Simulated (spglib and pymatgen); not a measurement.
An unreduced description of a crystal follows.

```
CELL_PARAMETERS angstrom
     -7.05864     3.19738     0.00000
    -15.38959     0.00000     8.65377
      7.05864     3.19738     0.00000
ATOMIC_POSITIONS crystal
  Cl 0.67209 0.98619 0.59663
  Cl 0.22309 0.48619 0.14763
  Nd 0.77169 0.48619 0.69623
  Nd 0.19649 0.40719 0.33363
  Nd 0.69869 0.06519 0.41063
  Nd 0.12349 0.98619 0.04803
  Nd 0.48609 0.90719 0.62323
  Nd 0.40909 0.56519 0.12103
  O  0.34809 0.15499 0.08643
  O  0.73329 0.65499 0.47163
  O  0.42919 0.70439 0.63593
  O  0.18379 0.20439 0.39053
  O  0.16189 0.81739 0.27263
  O  0.46599 0.76799 0.10833
  O  0.83379 0.39169 0.26053
  O  0.33599 0.58069 0.75833
  O  0.89729 0.38139 0.89983
  O  0.99789 0.09099 0.84443
  O  0.71139 0.26799 0.35373
  O  0.54709 0.31739 0.65783
  O  0.06139 0.08069 0.48373
  O  0.55919 0.89169 0.98593
  O  0.97529 0.59099 0.82183
  O  0.91989 0.88139 0.92243
  Si 0.21029 0.76129 0.00103
  Si 0.68489 0.71109 0.74323
  Si 0.81869 0.26129 0.60943
  Si 0.07649 0.21109 0.13483
```

Find the space group, the conventional cell and the occupied Wyckoff positions.

Monoclinic, point group 2/m, Pearson symbol mS56; the primitive cell holds 28 atoms. Sites, in one of the equivalent choices of origin:

Space group C2/c (No. 15); a = 14.1173 Å, b = 6.3948 Å, c = 8.7468 Å, α = 90.00°, β = 98.36°, γ = 90.00°

```json
[
 {"atom": "Nd", "site": "8f", "symmetry": "1", "x": "0.1853", "y": "0.3948", "z": "0.1710"},
 {"atom": "Nd", "site": "4e", "symmetry": "2", "x": "0.0000", "y": "0.0741", "z": "0.7500"},
 {"atom": "Si", "site": "8f", "symmetry": "1", "x": "0.1580", "y": "0.0542", "z": "0.5251"},
 {"atom": "Cl", "site": "4e", "symmetry": "2", "x": "0.0000", "y": "0.4745", "z": "0.2500"},
 {"atom": "O", "site": "8f", "symmetry": "1", "x": "0.1544", "y": "0.1127", "z": "0.3445"},
 {"atom": "O", "site": "8f", "symmetry": "1", "x": "0.3562", "y": "0.2613", "z": "0.3548"},
 {"atom": "O", "site": "8f", "symmetry": "1", "x": "0.2619", "y": "0.0574", "z": "0.0812"},
 {"atom": "O", "site": "8f", "symmetry": "1", "x": "0.0771", "y": "0.1273", "z": "0.0318"}
]
```

Coordinates from mp-560830 of the Materials Project (computed, not measured). (spglib and pymatgen; tolerance 0.01 Å.)
